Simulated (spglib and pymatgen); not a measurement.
## TaBRu: a form to analyse

TaBRu: orthorhombic, a = 8.9815 Å, b = 15.6100 Å, c = 3.1074 Å, α = 90.00°, β = 90.00°, γ = 90.00°.

### Question
Give the spacings of the planes (-1 2 2) and (1 -2 1) and the angle between them.

### Answer
d(-1 2 2) = 1.502 Å, d(1 -2 1) = 2.748 Å, angle between normals 42.6°; both lie in the zone [210].

### Question
Give the spacings of the planes (-1 3 -1) and (-1 -2 3) and the angle between them.

### Answer
d(-1 3 -1) = 2.557 Å, d(-1 -2 3) = 1.020 Å, angle between normals 147.4°; both lie in the zone [745].

### Question
Compute d for (133) and (-2 2 3) and their interplanar angle.

### Answer
d(133) = 1.009 Å, d(-2 2 3) = 1.001 Å, angle between normals 19.7°; both lie in the zone [3 -9 8].

Coordinates from mp-1195237 of the Materials Project (computed, not measured). Worked out with spglib and pymatgen to 0.01 Å.
